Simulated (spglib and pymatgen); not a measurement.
Ta2Ni structure problem

```cif
data_Ni4Ta8
_chemical_formula_sum 'Ta8 Ni4'
_space_group_name_H-M_alt 'I4/mcm'
_space_group_IT_number 140
_space_group_name_Hall '-I 4 2c'
_cell_length_a 6.19619
_cell_length_b 6.19619
_cell_length_c 4.83922
_cell_angle_alpha 90.000
_cell_angle_beta 90.000
_cell_angle_gamma 90.000
loop_
_atom_site_label
_atom_site_type_symbol
_atom_site_symmetry_multiplicity
_atom_site_Wyckoff_symbol
_atom_site_fract_x
_atom_site_fract_y
_atom_site_fract_z
_atom_site_occupancy
Ta1 Ta 8 h 0.15901 0.34099 0.00000 1
Ni1 Ni 4 a 0.00000 0.00000 0.25000 1
```

Task: Compute the powder pattern for neutron radiation (λ = 1.5401 Å).

Result: Simulated powder pattern, neutron, λ = 1.5401 Å (kinematic, ideal powder, no thermal factors, coherent scattering alone; the 30 strongest lines at most, above 1 %, up to 2θ = 90°):

```csv
2θ (°),d (Å),I/Imax (%),hkl
20.25,4.381,28,(110)
28.78,3.098,7.6,(200)
37.11,2.420,1.4,(002)
37.35,2.405,100,(211)
41.16,2.191,30,(220)
42.64,2.118,73,(112)
46.28,1.959,96,(310)
47.63,1.907,75,(202)
56.61,1.624,14,(222)
56.78,1.619,1.4,(321)
60.76,1.523,3.3,(312)
64.90,1.435,27,(411)
67.06,1.394,38,(213)
67.53,1.386,33,(420)
72.35,1.305,58,(402)
76.03,1.250,83,(332)
78.65,1.215,9.4,(510)
79.06,1.210,20,(004)
79.65,1.202,12,(422)
82.65,1.166,5.2,(114)
86.21,1.127,2.7,(204)
86.93,1.119,37,(521)
88.91,1.100,19,(413)
89.34,1.095,16,(440)
```

Structure: Materials Project mp-1867, relaxed with DFT. Worked out with spglib and pymatgen to 0.01 Å.
